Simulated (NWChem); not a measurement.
```csv
,SMILES,formula,geometry optimised at
A,[CH3][Ti]([F])=[S],CH3FSTi,PBE0/def2-SVP
B,C[S][Zn][OH],CH4OSZn,PBE-D3(BJ)/def2-SVP
C,[F][La]([Cl])[Cl],LaCl2F,PBE0/def2-SVP
D,CS[Te]S,CH4S2Te,PBE0/def2-SVP
```

Q: Rank by dipole moment, lowest first, as NWChem gives it at Hartree-Fock/def2-SVP; def2 core potentials past Kr. Flexible species stand in one conformer each, which need not be the lowest.

A: D (0.77 D), B (2.13 D), C (3.63 D), A (4.83 D)
